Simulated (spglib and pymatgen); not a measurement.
# Ce2Ge3Rh in Pmm2

Space group Pmm2 (No. 25); a = 3.992 Å, b = 4.384 Å, c = 7.339 Å, α = β = γ = 90.00°

```tsv
atom	site	symmetry	x	y	z
Ce	1b	mm2	0.0000	0.5000	0.0082
Ce	1a	mm2	0.0000	0.0000	0.4945
Ge	1c	mm2	0.5000	0.0000	0.8327
Ge	1c	mm2	0.5000	0.0000	0.1710
Ge	1d	mm2	0.5000	0.5000	0.6644
Rh	1d	mm2	0.5000	0.5000	0.3291
```

Task: Describe the stacking of atomic layers parallel to (010) and the surface mesh of an ideal cut.

Result: Surface mesh 3.992 Å × 7.339 Å, angle 90.0°, area 29.30 Å². The stacking repeats (up to a lateral shift) every 4.384 Å. Layers (atoms within 0.1 Å grouped), per mesh:

```json
[
 {"layer": "1", "height (Å)": "0.00", "atoms": "Ce Ge Rh", "gap to next (Å)": "2.19"},
 {"layer": "2", "height (Å)": "2.19", "atoms": "Ce Ge2", "gap to next (Å)": "2.19"}
]
```

Coordinates from mp-1226813 of the Materials Project (computed, not measured). Worked out with spglib and pymatgen to 0.01 Å.
